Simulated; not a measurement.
**GeH2 (model cell, started as rutile): following an unstable mode**

Which phase does GeH2 (model cell, started as rutile) fall into along its unstable mode, and how much energy does it gain?

Program: an electronic-structure code. Level of theory: DFT PBEsol, scalar-relativistic, plane waves, PAW. Results are calculated unless marked as measured.

The structure was built from a prototype and need not be the compound's stable phase.

**1. The structure**

Symmetry: P4_2/mnm, No. 136, tetragonal system. Conventional cell: a = 4.316 Å, b = 4.316 Å, c = 3.250 Å, α = 90.00°, β = 90.00°, γ = 90.00°. Nearest to Ge lie 2 H at 1.89 Å. Nearest to H lie 1 Ge at 1.89 Å. Farther neighbours are not listed.

**2. Response at finite wavevector**

The cell comes from relaxations at this level that are not shown. Stability and thermal properties need the whole zone. Linear response on a 2×2×2 q mesh gives force constants as far as a supercell of that size would.

Input file input.yaml:

```yaml
crystal:
  lattice:
    - [4.3161536403, 0.0, 0.0]
    - [0.0, 4.3161536403, 0.0]
    - [0.0, 0.0, 3.2501309717]
  atoms:
    - { symbol: Ge, position: [0.0, 0.0, 0.0] }
    - { symbol: Ge, position: [0.5, 0.5, 0.5] }
    - { symbol: H, position: [0.3096270202, 0.3096270202, 0.0] }
    - { symbol: H, position: [0.6903729798, 0.6903729798, 0.0] }
    - { symbol: H, position: [0.8096270202, 0.1903729798, 0.5] }
    - { symbol: H, position: [0.1903729798, 0.8096270202, 0.5] }
kpoints:
  mp_grid: { grid: [8, 8, 10] }
hamiltonian:
  xc: pbesol
scf:
  occupations: { method: methfessel_paxton, width: 0.15 }
output:
  eigenvalues: true
phonons:
  method: dfpt
  qmesh: [2, 2, 2]
  temperatures: { t_max: 1000, t_step: 50 }
  qpath:
    path:
      - [[0.0, 0.0, 0.0], [0.0, 0.5, 0.0], [0.5, 0.5, 0.0], [0.0, 0.0, 0.0], [0.0, 0.0, 0.5], [0.0, 0.5, 0.5], [0.5, 0.5, 0.5], [0.0, 0.0, 0.5]]
      - [[0.0, 0.5, 0.0], [0.0, 0.5, 0.5]]
      - [[0.5, 0.5, 0.0], [0.5, 0.5, 0.5]]
    npoints: 10
```

Started as:

```sh
dft run input.yaml --threads 8 --pin off --max-ram 14336MiB --backend cpu --events-out ev --progress --plain --runs-dir out
```

Numbers of over 12 decimals in the logs are rounded to 6 here.

What it wrote:

```text
Warning: phonons: the dynamical matrix that this run interpolates holds no multipole term above the dipole-dipole one, and a site of this crystal is no centre of inversion, so its interpolated transverse optical and acoustic branches and sound speeds can stay off near Gamma, and the density of states and the thermodynamics with them. What a run solves at a wave vector of phonons.qpoints, Gamma apart, where the deck admits one, is free of this, and under fd what a larger phonons.supercell samples
Engine: dft, aarch64-unknown-linux-gnu
Pseudopotentials: kind: paw
Pseudopotential: Ge, paw, valence charge 14, recommended cutoff 420 eV (normal), Ge.paw
Pseudopotential: H, paw, valence charge 1, recommended cutoff 420 eV (normal), H.paw
Functional definition: PBEsol
  exchange = pbesol_x
  correlation = pbesol_c
Crystal: 6 atoms, lattice volume = 60.547 Å³
Basis set: ecut = 420 eV, 1171 PW (Γ), exchange–correlation on 60×60×48 points (8 copies of the dense FFT grid, shifted against one another)
Bands: 22, of which v1, the nominal top of the filled ones, is band 16 counted from 1 (15 counted from 0)
Symmetry: 16 space group operations
k-points: 90 of 640
Non-local potential: Ge, projectors of the file, l = 0: 2, l = 1: 2, l = 2: 3, l = 3: 1
Non-local potential: H, projectors of the file, l = 0: 2, l = 1: 1
PAW form: soft (Blöchl's): semilocal exchange-correlation on the pseudo side does not see the compensation charge
PAW frozen core: Ge, regenerated for the run's functional, and the local potential with it (the file was generated under x = pbe(κ = 0.804, μ = 0.219515), c = pbe(β = 0.066725))
PAW one-centre angular grid: Ge, 590 points (default); XC on 64 Gauss nodes
PAW one-centre angular grid: H, 110 points (default); XC on 64 Gauss nodes
Initial density: superposition of atomic densities (neutral atoms: chi_scale 0, normalization atom), corrected by the library's trained network
Initial wavefunctions: pseudopotential atomic-orbital guess
Functional: x = pbesol(κ = 0.804, μ = 0.123457), c = pbesol(β = 0.046)
SCF iter   1: F=—  HF=-8566.751557 eV  |F-HF|=—  |Δ(HF+E_count)|=         —  Δρ=7.97e-3  dr2=2.96e-2  ethr=1.77e-3  ⟨swp⟩=5.1  Hψ=8043  notcnv=0
preconditioner: auto → Kerker (q_TF=auto, 2.453 Å⁻¹)  [metal: Δε(μ)=0.047 eV  Ē_g=21.867 eV  σ=0.150 eV  W_gap=0.26  n_scr=18 (ndim 8)  ℏωp=27.0 eV  f_vac=0.000  D(μ)=1.41/eV (n_scr^D=6)]
SCF iter   2: F=—  HF=-8566.743470 eV  |F-HF|=—  |Δ(HF+E_count)|=   8.09e-3  S|Δr|=    0.00e0  Δρ=4.20e-3  dr2=8.70e-3  ethr=9.24e-5  ⟨swp⟩=1.0  Hψ=2700  notcnv=0
SCF iter   3: F=—  HF=-8566.740679 eV  |F-HF|=—  |Δ(HF+E_count)|=   2.79e-3  S|Δr|=    0.00e0  Δρ=6.81e-4  dr2=1.49e-4  ethr=2.72e-5  ⟨swp⟩=3.0  Hψ=3361  notcnv=0
SCF iter   4: F=—  HF=-8566.740524 eV  |F-HF|=—  |Δ(HF+E_count)|=   1.55e-4  S|Δr|=    0.00e0  Δρ=3.88e-4  dr2=5.42e-5  ethr=4.67e-7  ⟨swp⟩=2.2  Hψ=3143  notcnv=0
SCF iter   5: F=—  HF=-8566.740564 eV  |F-HF|=—  |Δ(HF+E_count)|=   3.99e-5  S|Δr|=    0.00e0  Δρ=1.68e-4  dr2=1.13e-5  ethr=1.70e-7  ⟨swp⟩=2.0  Hψ=3320  notcnv=0
SCF iter   6: F=—  HF=-8566.740555 eV  |F-HF|=—  |Δ(HF+E_count)|=   9.28e-6  S|Δr|=    0.00e0  Δρ=5.09e-5  dr2=1.46e-6  ethr=3.53e-8  ⟨swp⟩=2.0  Hψ=3251  notcnv=0
SCF iter   7: F=—  HF=-8566.740554 eV  |F-HF|=—  |Δ(HF+E_count)|=   6.74e-7  S|Δr|=    0.00e0  Δρ=5.37e-6  dr2=3.10e-8  ethr=4.58e-9  ⟨swp⟩=2.0  Hψ=3320  notcnv=0
SCF iter   8: F=—  HF=-8566.740554 eV  |F-HF|=—  |Δ(HF+E_count)|=   3.86e-9  S|Δr|=    0.00e0  Δρ=2.04e-6  dr2=1.56e-9  ethr=9.69e-11  ⟨swp⟩=2.0  Hψ=3321  notcnv=0
SCF iter   9: F=—  HF=-8566.740554 eV  |F-HF|=—  |Δ(HF+E_count)|=  6.20e-10  S|Δr|=    0.00e0  Δρ=2.65e-7  dr2=3.22e-11  ethr=4.88e-12  ⟨swp⟩=2.0  Hψ=2918  notcnv=0
SCF iter  10: F=-8566.740554 eV  HF=-8566.740554 eV  |F-HF|=1.82e-12  |Δ(HF+E_count)|=  1.27e-11  S|Δr|=    0.00e0  Δρ=2.48e-8  dr2=3.82e-13  ethr=1.00e-12  ⟨swp⟩=7.4  Hψ=8478  notcnv=0
SCF 1 converged in 10 iterations: F = -8566.740554 eV  dr2 = 3.82e-13
  greatest PAW one-centre occupation: 0.998 electrons in one spin orbital (limit 2), on the Ge atom at site 0 (counted from 0), in its partial waves of l = 2
Initial density: read from a saved state, or passed on in memory by an earlier SCF of this step, an earlier step, the calling program or the single point that the run made first
iter 1 solved again at ethr=1.21e-7 eV; its pass at ethr=3.10e-3 eV (dr2=3.86e-5 eV) is discarded
SCF iter   1: F=—  HF=-8566.740554 eV  |F-HF|=—  |Δ(HF+E_count)|=         —  Δρ=3.32e-7  dr2=5.64e-11  ethr=1.21e-7  ⟨swp⟩=2.9  Hψ=12697  notcnv=0
eigensolver tolerance schedule: the retry pair's looser diagonalisation over-reported the residual by 683943.40 of it (diagonalisation noise at an unbounded share of the residual, at the tolerance the schedule requests for it); recorded, not acted on — ethr = c·dr2/N_el stays at c = 1.0e-1
preconditioner: auto → Kerker (q_TF=auto, 2.453 Å⁻¹)  [metal: Δε(μ)=0.062 eV  Ē_g=21.840 eV  σ=0.150 eV  W_gap=0.34  n_scr=18 (ndim 8)  ℏωp=27.0 eV  f_vac=0.000  D(μ)=1.35/eV (n_scr^D=6)]
SCF iter   2: F=—  HF=-8566.740554 eV  |F-HF|=—  |Δ(HF+E_count)|=   1.20e-7  S|Δr|=    0.00e0  Δρ=2.88e-7  dr2=3.19e-11  ethr=1.00e-12  ⟨swp⟩=3.1  Hψ=4679  notcnv=0
SCF iter   3: F=—  HF=-8566.740554 eV  |F-HF|=—  |Δ(HF+E_count)|=  4.91e-11  S|Δr|=    0.00e0  Δρ=1.48e-7  dr2=9.69e-12  ethr=1.00e-12  ⟨swp⟩=1.9  Hψ=4951  notcnv=0
SCF iter   4: F=-8566.740554 eV  HF=-8566.740554 eV  |F-HF|=5.46e-12  |Δ(HF+E_count)|=  1.09e-11  S|Δr|=    0.00e0  Δρ=7.08e-8  dr2=2.67e-12  ethr=1.00e-12  ⟨swp⟩=2.0  Hψ=3777  notcnv=0
SCF 2 converged in 4 iterations: F = -8566.740554 eV  dr2 = 2.67e-12
  greatest PAW one-centre occupation: 0.998 electrons in one spin orbital (limit 2), on the Ge atom at site 1 (counted from 0), in its partial waves of l = 2
phonons: the bands overlap, so this run is a metal and interpolates without the dipole-dipole term. If the crystal is really an insulator or semiconductor, its LO-TO splitting is missing
NSCF: frozen V_eff on 90 k-points
NSCF: frozen V_eff on 204 k-points
DFPT response loops at q = (0, 0, 0) (fractional): preconditioner auto → Kerker (q_TF=auto, 2.453 Å⁻¹) (partly filled bands, converged f_vac=0.000); β = 1.00, the filter's whole step (`scf.mixing.beta` (0.50) is not read by the response loops under this deck's `scf.mixing.preconditioner`; to damp them name `kerker` or `kerker_dos`, under which they read `scf.mixing.beta`, and type it under 1.00, their step now; both keys bind the ground state too); Broyden in place of MSR1
NSCF: frozen V_eff on 408 k-points
DFPT response loops at q = (0, 0, -0.5) (fractional): mixed as the last ones told, above
NSCF: frozen V_eff on 408 k-points
DFPT response loops at q = (0, -0.5, 0) (fractional): mixed as the last ones told, above
NSCF: frozen V_eff on 408 k-points
DFPT response loops at q = (0, -0.5, -0.5) (fractional): mixed as the last ones told, above
NSCF: frozen V_eff on 408 k-points
DFPT response loops at q = (-0.5, -0.5, 0) (fractional): mixed as the last ones told, above
NSCF: frozen V_eff on 408 k-points
DFPT response loops at q = (-0.5, -0.5, -0.5) (fractional): mixed as the last ones told, above
SCF converged after 10 iterations
Stability not checked: this state was not tested for a lower state beside it, because cold or Methfessel-Paxton smearing, or corrected tetrahedra, fill the levels in a way that the test cannot read (fill_not_monotonic; see scf.lower_state_search)
Free energy (F): -8566.740554 eV
Harris-Foulkes:  -8566.740554 eV  (|F-HF|=1.82e-12)
Internal energy: -8566.739779 eV  (E = F + TS)
E sigma→0 (E₀):  -8566.740360 eV
Entropy (-TS):   -0.000775 eV (-0.129 meV/atom)
Fermi energy:    7.140968 eV
--- Per-component energies (eV) ---
  E_band       = -346.082914
  E_kinetic    = 271.396179
  E_local      = -4920.341938  (includes V_loc(G=0)·N_el)
  E_nonlocal   = 838.221638
  E_hartree    = 2125.827608
  E_xc         = -184.217509
  E_vxc        = -173.844619  (∫ρ·V_xc dr)
  E_paw        = -3951.527377  (= ΣΔE_a)
  E_vpaw       = -613.166150  (= ΣTr[D̂ρ^β])
  E_aug_tail   = -0.003212  (compensation charges beyond the density's cutoff)
  E_ewald      = -2747.931040
  E_core_change = 1.835872  (= ΣΔE_core)
  E_smearing   = -0.000775  (= −TS)
  E_closure    = 0.000000  (closes the sum)
  Σ components = -8566.740554   (vs F -8566.740554, Δ=0.00e0)
--- Band table (eV; the first three rows and the last of 90) ---
  k-point 0: bands = [... 12 lower, 1.0863, 1.0863, 5.4195, 8.5799, 9.0323, 9.8880, 9.8880, 12.3198, ... 2 higher]
  k-point 1: bands = [... 12 lower, 1.2048, 1.2048, 4.4086, 9.1704, 9.2129, 9.9352, 9.9352, 10.6166, ... 2 higher]
  k-point 2: bands = [... 12 lower, 1.5470, 1.5470, 2.6241, 8.4250, 9.5849, 9.8609, 9.8609, 10.1129, ... 2 higher]
  k-point 89: bands = [... 12 lower, 1.2300, 1.2300, 1.7669, 1.7669, 5.5296, 5.5296, 13.9744, 13.9744, ... 2 higher]
--- Phonons (Γ-DFPT): 4 representative perturbations + reference (Σ response iterations 15) ---
  ASR residual: 1.188e-5 → 0.000e0 eV/Å²; symmetrization residual: 2.792e-7 eV/Å²
  ASR residual per site (eV/Å²): 1.19e-5 1.19e-5 3.40e-6 3.40e-6 3.40e-6 3.40e-6
  Γ frequencies (cm⁻¹): -553.27 -395.54 0.00 0.00 0.00 95.89 175.40 175.40 296.63 355.77 355.77 558.85 558.85 607.97 607.97 722.24 881.82 1121.42
--- Phonons (arbitrary-q DFPT): 6 irreducible q on the 2×2×2 mesh ---
  q = [0.0000, 0.0000, 0.0000] (star 1, of the zone-centre solve; hermiticity 1.15e-7, symmetrization 3.24e-12): -553.27 -395.54 -0.00 -0.00 0.00 95.89 175.40 175.40 296.63 355.77 355.77 558.85 558.85 607.97 607.97 722.24 881.82 1121.42
  q = [0.0000, 0.0000, -0.5000] (star 1, 4 solved perturbations in 660 linear systems a pass and spin channel, the states on 204 of 640 k-point pairs; hermiticity 5.77e-8, symmetrization 1.09e-12): -828.53 -828.53 80.52 80.52 108.16 108.16 173.81 173.81 308.02 308.02 365.11 365.11 527.94 527.94 673.22 673.22 979.75 979.75
  q = [0.0000, -0.5000, 0.0000] (star 2, 6 solved perturbations on 204 of 640 k-point pairs; hermiticity 1.29e-7, symmetrization 5.29e-13): -329.54 -329.54 41.99 41.99 99.83 99.83 106.50 106.50 394.93 394.93 531.85 531.85 616.22 616.22 672.61 672.61 944.91 944.91
  q = [0.0000, -0.5000, -0.5000] (star 2, 6 solved perturbations on 204 of 640 k-point pairs; hermiticity 3.90e-8, symmetrization 7.09e-14): -675.59 -675.59 10.90 10.90 93.24 93.24 179.52 179.52 374.44 374.44 483.49 483.49 555.00 555.00 729.10 729.10 1009.57 1009.57
  q = [-0.5000, -0.5000, 0.0000] (star 1, 4 solved perturbations in 660 linear systems a pass and spin channel, the states on 204 of 640 k-point pairs; hermiticity 4.12e-8, symmetrization 1.21e-12): -450.78 -450.78 -136.08 -136.08 53.97 53.97 62.18 62.18 190.35 190.35 490.07 490.07 553.72 553.72 574.70 574.70 980.04 980.04
  q = [-0.5000, -0.5000, -0.5000] (star 1, 4 solved perturbations in 660 linear systems a pass and spin channel, the states on 204 of 640 k-point pairs; hermiticity 3.36e-8, symmetrization 8.91e-13): -785.88 -785.88 68.41 68.41 114.43 114.43 175.21 175.21 351.14 351.14 493.57 493.57 574.14 574.14 607.81 607.81 965.70 965.70
  sum rule: each row above includes the acoustic sum rule's correction from the zone centre's row sums; it moved no ω² by more than (0.98 cm⁻¹)²
  mesh force constants: q→R imaginary residual 2.86e-17; ASR residual 1.188e-5 → 0.000e0 eV/Å²; symmetrization residual 2.220e-15 eV/Å²
  interpolated dispersion: 93 rows × 18 modes
  density of states and harmonic sums: on the 14×14×20 q-mesh, interpolated from the force constants of a 2×2×2 supercell (no non-analytic term)
  largest difference from the sums on the solved wave vectors: F 5.10e-2 eV, S 5.99e-5 and C_V 3.73e-5 eV/K
  zero-point energy: 0.396150 eV/cell   skipped modes (ω ≤ 0): 998, of them read as no rigid motion or as one in doubt: 995 (2.485e0 modes/cell left out, lowest -828.53 cm⁻¹)   left out of the sums: 1.38e-1 of the cell's modes: C_V's classical limit lies that fraction below 3 k_B per atom; for a crystal, a wire or a layer, F and S can be off by more, and a phonons.interpolated_qmesh denser along its periods is the remedy for the sampling
```

Elapsed: 88 s, on 8 threads of Arm Neoverse V2, shared host; peak memory 1 GiB.

Numbers from this step:

- volume per atom: 10.09 Å³
- gap on the k-mesh: 0 eV
- sum-rule residual before enforcement: 1.19e-5 eV/Å²
- lowest frequency on the path: -828.5 cm⁻¹
- point group: 4/mmm
- highest frequency on the path or at a solved wavevector: 1121 cm⁻¹
- highest optical mode at the zone centre (no LO-TO term): 1121 cm⁻¹
- lowest optical zone-centre mode: -553.3 cm⁻¹
- lowest mode on the q mesh (acoustic modes at Γ apart): -828.5 cm⁻¹

Frequencies (cm⁻¹) solved at each irreducible wavevector; negative means imaginary. Frequencies by wavevector, by row:

```
q in reciprocal lattice units  star  mode 1  mode 2  mode 3  mode 4  mode 16  mode 17  mode 18
                        0 0 0     1  -553.3  -395.5       0       0    722.2    881.8     1121
                     0 0 -0.5     1  -828.5  -828.5    80.5    80.5    673.2    979.8    979.8
                     0 -0.5 0     2  -329.5  -329.5      42      42    672.6    944.9    944.9
                  0 -0.5 -0.5     2  -675.6  -675.6    10.9    10.9    729.1     1010     1010
                  -0.5 -0.5 0     1  -450.8  -450.8  -136.1  -136.1    574.7      980      980
               -0.5 -0.5 -0.5     1  -785.9  -785.9    68.4    68.4    607.8    965.7    965.7
```

Interpolated from a 2×2×2 q mesh, rough between the solved points. The phonon branches at the labelled points (cm⁻¹):

```
    point  branch 1  branch 2  branch 3  branch 4  branch 15  branch 16  branch 17  branch 18
        Γ      -553      -396         0         0        608        722        882       1121
  halfway      -472      -347       -16        29        615        703        831       1088
        X      -330      -330        42        42        673        673        945        945
  halfway      -395      -395        53        53        614        614        967        967
        M      -451      -451      -136      -136        575        575        980        980
  halfway      -454      -347        11        24        637        665        820       1070
        Γ      -553      -396         0         0        608        722        882       1121
  halfway      -400      -400      -318      -128        575        667        904       1073
        Z      -828      -828        80        80        673        673        980        980
  halfway      -756      -756        84        84        699        699        996        996
        R      -676      -676        11        11        729        729       1010       1010
  halfway      -733      -733        78        78        670        670        989        989
        A      -786      -786        68        68        608        608        966        966
  halfway      -764      -721        40        80        678        688        988        998
        Z      -828      -828        80        80        673        673        980        980
jump to X      -330      -330        42        42        673        673        945        945
  halfway      -226      -226       -29       -29        686        686        974        974
        R      -676      -676        11        11        729        729       1010       1010
jump to M      -451      -451      -136      -136        575        575        980        980
  halfway      -400      -400      -187      -187        566        566        967        967
        A      -786      -786        68        68        608        608        966        966
```

Symmetry leaves 6 wavevectors to solve. The lowest mode among them, the acoustic zeros apart, lies at q = (0, 0, -0.5) and is imaginary, 828.5i cm⁻¹, so the energy falls along it.

**3. The mode frozen in, largest atomic shift 0 Å**

The mode followed lies at q = (0, 0, -0.5) with frequency 828.5i cm⁻¹ and is 2-fold degenerate, the softest among the wavevectors solved. At small amplitude the distorted cell has space group no. 96 by a symmetry search on the positions. The undistorted cell that holds it gives the zero of energy on the same k mesh.

System of this step: GeH2 (model cell, started as rutile). It takes space group P4_2/mnm (No. 136, tetragonal). The conventional cell has a = 4.316 Å, b = 4.316 Å, c = 3.250 Å, α = 90.00°, β = 90.00°, γ = 90.00°. Nearest to Ge lie 2 H at 1.89 Å. Nearest to H lie 1 Ge at 1.89 Å. Farther neighbours are not listed.

Input file input.yaml:

```yaml
crystal:
  lattice:
    - [4.3161536403, 0.0, 0.0]
    - [0.0, 4.3161536403, 0.0]
    - [0.0, 0.0, 6.5002619433]
  atoms:
    - { symbol: Ge, position: [0.0, 0.0, 0.0] }
    - { symbol: Ge, position: [0.0, 0.0, 0.5] }
    - { symbol: Ge, position: [0.5, 0.5, 0.25] }
    - { symbol: Ge, position: [0.5, 0.5, 0.75] }
    - { symbol: H, position: [0.3096270202, 0.3096270202, 0.0] }
    - { symbol: H, position: [0.3096270202, 0.3096270202, 0.5] }
    - { symbol: H, position: [0.6903729798, 0.6903729798, 0.0] }
    - { symbol: H, position: [0.6903729798, 0.6903729798, 0.5] }
    - { symbol: H, position: [0.8096270202, 0.1903729798, 0.25] }
    - { symbol: H, position: [0.8096270202, 0.1903729798, 0.75] }
    - { symbol: H, position: [0.1903729798, 0.8096270202, 0.25] }
    - { symbol: H, position: [0.1903729798, 0.8096270202, 0.75] }
kpoints:
  mp_grid: { grid: [8, 8, 6] }
hamiltonian:
  xc: pbesol
scf:
  occupations: { method: methfessel_paxton, width: 0.15 }
output:
  forces: true
  stress: true
  eigenvalues: true
```

What it wrote:

```text
[...]
Crystal: 12 atoms, lattice volume = 121.095 Å³
Basis set: ecut = 420 eV, 2333 PW (Γ), exchange–correlation on 60×60×90 points (8 copies of the dense FFT grid, shifted against one another)
Bands: 44, of which v1, the nominal top of the filled ones, is band 32 counted from 1 (31 counted from 0)
Symmetry: 32 space group operations
[...]
k-points: 60 of 384
[...]
k-point 0: bands = [... 28 lower, 3.0835, 3.0835, 5.4192, 7.5209, 7.5209, 8.5810, 9.0336, 9.8896, ... 8 higher]
  k-point 1: bands = [... 28 lower, 2.6751, 4.3255, 4.6733, 7.8521, 7.8521, 9.0603, 9.1296, 9.9253, ... 8 higher]
  k-point 2: bands = [... 28 lower, 2.2482, 3.2291, 5.7636, 8.6684, 8.6684, 9.1472, 9.4174, 9.8237, ... 8 higher]
  k-point 59: bands = [... 28 lower, 4.5182, 4.5182, 4.5182, 4.5182, 8.2891, 8.2891, 8.2891, 8.2891, ... 8 higher]
[key lines of the parts left out:]
SCF converged after 8 iterations
Free energy (F): -17133.494864 eV
Fermi energy:    7.168250 eV
P = ⅓ Tr σ = -0.0056 GPa (-0.056 kbar)
```

Run time: 2.2 s. Hardware: 8 threads; peak memory 0.67 GiB; 16 s of CPU time.

Numbers from this step:

```
pressure                         : -0.005586 GPa
energy from the undistorted cell : 0 meV/atom
```

The run ends at a pressure of -0.01 GPa, with forces up to 0.013 eV/Å.

[end of part 1 of 2]

[Logs are printed without paths, hosts, clocks, repeated set-up lines and the standing remarks that a program may print on its own settings, such as how far it seeks lower states.]

[Hosts, paths, dates, database ids (printed as entryN), source tags and the programs' standing remarks are cut or masked in the printed files.]
